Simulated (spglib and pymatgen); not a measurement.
Space group P4₂/mnm (No. 136); a = 8.287 Å, b = 8.287 Å, c = 4.496 Å, α = 90.00°, β = 90.00°, γ = 90.00°

```json
[
 {"atom": "Sr", "site": "2a", "symmetry": "m.mm", "x": "0.0000", "y": "0.0000", "z": "0.0000"},
 {"atom": "Cd", "site": "8i", "symmetry": "m..", "x": "0.1571", "y": "0.5921", "z": "0.0000"},
 {"atom": "Pt", "site": "4f", "symmetry": "m.2m", "x": "0.2810", "y": "0.2810", "z": "0.0000"}
]
```

In the conventional cell, repeated periodically, the Pt atom at (0.2810, 0.2810, 0.0000) of the first cell is removed; no atom relaxes.

**Question.** Give the symmetry of the changed crystal and its independent sites.

**Answer.** Orthorhombic, point group mm2 (order 4, from 16), Pearson symbol oS26. (No energy is implied.) Sites in one of the equivalent settings:

Space group Amm2 (No. 38); a = 4.496 Å, b = c = 11.720 Å, α = β = γ = 90.00°

```json
[
 {"atom": "Sr", "site": "2b", "symmetry": "mm2", "x": "0.5000", "y": "0.0000", "z": "0.5000"},
 {"atom": "Sr", "site": "2a", "symmetry": "mm2", "x": "0.0000", "y": "0.0000", "z": "0.0000"},
 {"atom": "Cd", "site": "4e", "symmetry": "m..", "x": "0.5000", "y": "0.1254", "z": "0.2175"},
 {"atom": "Cd", "site": "4e", "symmetry": "m..", "x": "0.5000", "y": "0.3746", "z": "0.2825"},
 {"atom": "Cd", "site": "4d", "symmetry": "m..", "x": "0.0000", "y": "0.2825", "z": "0.1254"},
 {"atom": "Cd", "site": "4d", "symmetry": "m..", "x": "0.0000", "y": "0.2175", "z": "0.3746"},
 {"atom": "Pt", "site": "4e", "symmetry": "m..", "x": "0.5000", "y": "0.2810", "z": "0.5000"},
 {"atom": "Pt", "site": "2a", "symmetry": "mm2", "x": "0.0000", "y": "0.0000", "z": "0.7190"}
]
```

The structure is the DFT-relaxed one (GGA, GGA+U or r2SCAN) of Materials Project entry mp-1104117. Worked out with spglib and pymatgen to 0.01 Å.
